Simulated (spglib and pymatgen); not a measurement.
**LaInNi5: a form to analyse**

```
CELL_PARAMETERS angstrom
      4.95152     0.00000     0.00000
     -2.47576     4.28814     0.00000
      0.00000     0.00000    19.88642
ATOMIC_POSITIONS crystal
  La 0.66667 0.33333 0.25000
  La 0.33333 0.66667 0.75000
  La 0.00000 0.00000 0.50000
  La 0.00000 0.00000 0.00000
  In 0.66667 0.33333 0.08500
  In 0.33333 0.66667 0.91500
  In 0.33333 0.66667 0.58500
  In 0.66667 0.33333 0.41500
  Ni 0.66667 0.33333 0.54747
  Ni 0.33333 0.66667 0.45253
  Ni 0.33333 0.66667 0.04747
  Ni 0.66667 0.33333 0.95253
  Ni 0.00000 0.00000 0.75000
  Ni 0.00000 0.00000 0.25000
  Ni 0.66667 0.33333 0.75000
  Ni 0.33333 0.66667 0.25000
  Ni 0.33121 0.16561 0.64783
  Ni 0.66879 0.83439 0.35217
  Ni 0.16561 0.33121 0.14783
  Ni 0.83439 0.66879 0.85217
  Ni 0.83439 0.16561 0.64783
  Ni 0.16561 0.83439 0.35217
  Ni 0.66879 0.83439 0.14783
  Ni 0.33121 0.16561 0.85217
  Ni 0.83439 0.66879 0.64783
  Ni 0.16561 0.33121 0.35217
  Ni 0.16561 0.83439 0.14783
  Ni 0.83439 0.16561 0.85217
```

Task: Write the same structure as an XYZ file.

Result: 
```xyz
28
Lattice="4.9515 0.0000 0.0000 -2.4758 4.2881 0.0000 0.0000 0.0000 19.8864" Properties=species:S:1:pos:R:3 pbc="T T T"
La     2.4758     1.4294     4.9716
La     0.0000     2.8588    14.9148
La     0.0000     0.0000     9.9432
La     0.0000     0.0000     0.0000
In     2.4758     1.4294     1.6903
In     0.0000     2.8588    18.1961
In     0.0000     2.8588    11.6336
In     2.4758     1.4294     8.2529
Ni     2.4758     1.4294    10.8872
Ni     0.0000     2.8588     8.9992
Ni     0.0000     2.8588     0.9440
Ni     2.4758     1.4294    18.9424
Ni     0.0000     0.0000    14.9148
Ni     0.0000     0.0000     4.9716
Ni     2.4758     1.4294    14.9148
Ni     0.0000     2.8588     4.9716
Ni     1.2300     0.7101    12.8830
Ni     1.2458     3.5780     7.0034
Ni     0.0000     1.4203     2.9398
Ni     2.4758     2.8679    16.9466
Ni     3.7215     0.7101    12.8830
Ni    -1.2458     3.5780     7.0034
Ni     1.2458     3.5780     2.9398
Ni     1.2300     0.7101    16.9466
Ni     2.4758     2.8679    12.8830
Ni     0.0000     1.4203     7.0034
Ni    -1.2458     3.5780     2.9398
Ni     3.7215     0.7101    16.9466
```

Structure: Materials Project mp-1212410, relaxed with DFT. By spglib and pymatgen, symprec 0.01 Å.
